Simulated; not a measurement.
Input (CCSD(T)/def2-SVPD):

Input for the program:
```yaml
crystal:
  periodic: [false, false, false]
  atoms:
    - {symbol: Mo, position_ang: [-0.03082647, -0.00983208, -0.34889935]}
    - {symbol: O, position_ang: [0.04880822, 0.04963126, 1.57880544]}
    - {symbol: H, position_ang: [0.90424578, 0.01589724, 2.02332898]}
basis:
  gaussian:
    orbitals: def2-SVPD
magnetization: {spin_polarized: true, initial_magnetization: 5}
correlation: {method: ccsd_t, electrons: outside_noble_gas}
output: {forces: true}
```

End of the output:

```
5 core orbitals not correlated
reference -3889.71342942 eV, -142.9443319889 hartree; 9, 4 occupied and 51, 56 virtual orbitals, 627 factors
densities: 0.32 GiB planned
second order -7.63970947 eV of doubles, -0.00000000 eV of singles
coupled cluster: 0.24 GiB planned
cycle   1  -7.87100132 eV  change   -1.7e-1 eV  update   2.1e-2
cycle   2  -7.88854754 eV  change   -1.8e-2 eV  update   7.3e-3
cycle   3  -7.88941453 eV  change   -8.7e-4 eV  update   4.9e-3
cycle   4  -7.89271337 eV  change   -3.3e-3 eV  update   2.2e-3
cycle   5  -7.89345121 eV  change   -7.4e-4 eV  update   1.2e-3
cycle   6  -7.89391911 eV  change   -4.7e-4 eV  update   6.7e-4
cycle   7  -7.89413208 eV  change   -2.1e-4 eV  update   3.6e-4
cycle   8  -7.89416937 eV  change   -3.7e-5 eV  update   1.9e-4
cycle   9  -7.89415391 eV  change    1.5e-5 eV  update   1.0e-4
cycle  10  -7.89414917 eV  change    4.7e-6 eV  update   6.1e-5
cycle  11  -7.89414421 eV  change    5.0e-6 eV  update   3.9e-5
cycle  12  -7.89414273 eV  change    1.5e-6 eV  update   2.5e-5
cycle  13  -7.89415141 eV  change   -8.7e-6 eV  update   1.5e-5
cycle  14  -7.89414644 eV  change    5.0e-6 eV  update   7.8e-6
cycle  15  -7.89414839 eV  change   -1.9e-6 eV  update   3.6e-6
cycle  16  -7.89414761 eV  change    7.8e-7 eV  update   1.6e-6
cycle  17  -7.89414765 eV  change   -4.5e-8 eV  update   8.4e-7
cycle  18  -7.89414776 eV  change   -1.1e-7 eV  update   4.5e-7
perturbative correction -0.25573859 eV, -0.0093982199 hartree
the calculation of the forces begins
Total energy: -3897.86331578 eV, -143.2438347882 hartree
Atom 0 at    -0.030826    -0.009832    -0.348899 Å, force    -0.059898    -0.018081    -0.647101 eV/Å
Atom 1 at     0.048808     0.049631     1.578805 Å, force    -0.048428     0.019872     0.516072 eV/Å
Atom 2 at     0.904246     0.015897     2.023329 Å, force     0.108326    -0.001791     0.131029 eV/Å
Dipole moment:     0.134547    -0.024749    -0.515940 e Å
```

The spin state was set by rule; other spins were not relaxed.
